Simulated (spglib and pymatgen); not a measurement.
```cif
data_Bi8O40Te8W4
_chemical_formula_sum 'Bi8 Te8 W4 O40'
_space_group_name_H-M_alt 'C2/c'
_space_group_IT_number 15
_space_group_name_Hall '-C 2yc'
_cell_length_a 12.68643
_cell_length_b 5.70772
_cell_length_c 12.48142
_cell_angle_alpha 90.000
_cell_angle_beta 91.239
_cell_angle_gamma 90.000
loop_
_space_group_symop_operation_xyz
  'x, y, z'
  '-x, -y, -z'
  '-x, y, -z+1/2'
  'x, -y, z+1/2'
  'x+1/2, y+1/2, z'
  '-x+1/2, -y+1/2, -z'
  '-x+1/2, y+1/2, -z+1/2'
  'x+1/2, -y+1/2, z+1/2'
loop_
_atom_site_label
_atom_site_type_symbol
_atom_site_symmetry_multiplicity
_atom_site_Wyckoff_symbol
_atom_site_fract_x
_atom_site_fract_y
_atom_site_fract_z
_atom_site_occupancy
Bi1 Bi 8 f 0.09100 0.24190 0.04330 1
Te1 Te 8 f 0.19070 0.26700 0.35910 1
W1 W 4 e 0.00000 0.17660 0.75000 1
O1 O 8 f 0.07520 0.39580 0.43860 1
O2 O 8 f 0.00080 0.09250 0.90100 1
O3 O 8 f 0.11480 0.11280 0.24480 1
O4 O 8 f 0.21710 0.00030 0.45120 1
O5 O 8 f 0.38910 0.12350 0.25600 1
```

### Question
Compute the powder pattern for Ag Kα radiation (λ = 0.560885 Å).

### Answer
Simulated powder pattern, Ag Kα, λ = 0.560885 Å (kinematic, ideal powder, no thermal factors, no anomalous dispersion; the 30 strongest lines at most, above 1 %, up to 2θ = 30°):

```tsv
2θ (°)	d (Å)	I/Imax (%)	hkl
5.07	6.342	14	(200)
6.18	5.205	4.7	(110)
9.77	3.293	100	(-3 1 1)
9.95	3.235	98	(113)
11.28	2.854	27	(020)
11.40	2.824	30	(-2 0 4)
11.49	2.802	28	(402)
16.00	2.015	15	(-6 0 2)
16.06	2.007	27	(-2 2 4)
16.13	2.000	25	(422)
16.42	1.964	14	(206)
18.76	1.721	13	(-3 3 1)
18.82	1.715	18	(-5 1 5)+(-7 1 1)
18.85	1.712	13	(133)
18.92	1.706	17	(711)
19.09	1.691	18	(-1 1 7)
19.20	1.682	18	(515)+(117)
19.62	1.646	13	(-6 2 2)
19.97	1.618	13	(226)
22.92	1.412	4.6	(-4 0 8)
24.76	1.308	6.7	(-9 1 3)
24.78	1.307	5.8	(-5 3 5)+(-7 3 1)
24.86	1.303	4.8	(731)
24.99	1.296	4.9	(-1 3 7)
25.07	1.292	4.7	(535)+(137)
25.39	1.276	6.8	(319)+(-4 4 2)
25.61	1.265	5.9	(-4 2 8)
25.77	1.258	5.8	(824)
27.86	1.165	4.8	(-6 4 2)+(-5 3 7)
28.40	1.143	4.5	(0 2 10)+(826)
```

Coordinates from mp-559837 of the Materials Project (computed, not measured). By spglib and pymatgen, symprec 0.01 Å.
